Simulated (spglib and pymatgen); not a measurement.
```cif
data_Sm2Y6
_chemical_formula_sum 'Sm2 Y6'
_space_group_name_H-M_alt 'P63/mmc'
_space_group_IT_number 194
_space_group_name_Hall '-P 6c 2c'
_cell_length_a 7.32361
_cell_length_b 7.32361
_cell_length_c 5.87630
_cell_angle_alpha 90.000
_cell_angle_beta 90.000
_cell_angle_gamma 120.000
loop_
_atom_site_label
_atom_site_type_symbol
_atom_site_symmetry_multiplicity
_atom_site_Wyckoff_symbol
_atom_site_fract_x
_atom_site_fract_y
_atom_site_fract_z
_atom_site_occupancy
Sm1 Sm 2 d 0.66667 0.33333 0.25000 1
Y1 Y 6 h 0.16603 0.33206 0.25000 1
```

**Question.** Decompose the zone-centre vibrations into irreducible representations and say which are IR or Raman active.

**Answer.** Point group 6/mmm, 8 atoms in the primitive cell, 24 modes. Γ = A1g + A2g + 2B1g + E1g + 3E2g + 2A2u + B1u + B2u + 3E1u + E2u. Acoustic: A2u + E1u. IR active: A2u + 2E1u. Raman active: A1g + E1g + 3E2g. Silent: A2g + 2B1g + B1u + B2u + E2u. (Labels as in phonopy's character tables, standard setting.)

**Question.** State what symmetry allows for the dielectric, piezoelectric and elastic tensors.

**Answer.** 
| Item | Result |
|---|---|
| Point group | 6/mmm |
| Centre of inversion | yes |
| Chiral (Sohncke) group | no |
| Spontaneous polarisation | forbidden |
| Dielectric tensor | 2 independent; non-zero ε11, ε22, ε33 |
| Piezoelectric tensor | all zero |
| Elastic tensor | 5 independent; non-zero C11, C12, C13, C22, C23, C33, C44, C55, C66 |

(Cartesian frame: a along x, b in the xy plane; Voigt indices.)

Structure: Materials Project mp-979292, relaxed with DFT. Analysis: spglib and pymatgen, 0.01 Å.
